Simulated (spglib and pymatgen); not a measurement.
Simulated powder pattern, Cu Kα, λ = 1.54184 Å (kinematic, ideal powder, no thermal factors, no anomalous dispersion; the 14 strongest lines at most, above 1 %, up to 2θ = 90°):

| 2θ (°) | I/Imax (%) |
|---|---|
| 18.40 | 36 |
| 31.87 | 24 |
| 36.63 | 73 |
| 36.80 | 100 |
| 37.95 | 18 |
| 39.15 | 17 |
| 41.38 | 33 |
| 41.67 | 79 |
| 42.85 | 37 |
| 45.70 | 47 |
| 45.75 | 58 |
| 63.38 | 17 |
| 64.48 | 20 |
| 72.65 | 18 |

**Question.** To which candidate does the pattern belong?
A) Sc(SiNi)2, I4/mmm (No. 139), a = b = 3.8054 Å, c = 9.4903 Å, α = β = γ = 90.00°
B) ScSi3Ni, Cmmm (No. 65), a = 3.8314 Å, b = 20.6109 Å, c = 3.8263 Å, α = β = γ = 90.00°
C) PrScSi, I4/mmm (No. 139), a = b = 4.3109 Å, c = 16.0237 Å, α = β = γ = 90.00°
D) Sc3Si3Ni2, Cmcm (No. 63), a = 3.9663 Å, b = 9.6438 Å, c = 13.0920 Å, α = β = γ = 90.00°

**Answer.** D, Sc3Si3Ni2, Cmcm (No. 63), a = 3.9663 Å, b = 9.6438 Å, c = 13.0920 Å, α = β = γ = 90.00°

Other candidates: PrScSi, DFT-relaxed, Materials Project mp-1024960; Sc(SiNi)2, DFT-relaxed, Materials Project mp-3587; ScSi3Ni, DFT-relaxed, Materials Project mp-3129.

The structure is the DFT-relaxed one (GGA, GGA+U or r2SCAN) of Materials Project entry mp-11338. Worked out with spglib and pymatgen to 0.01 Å.
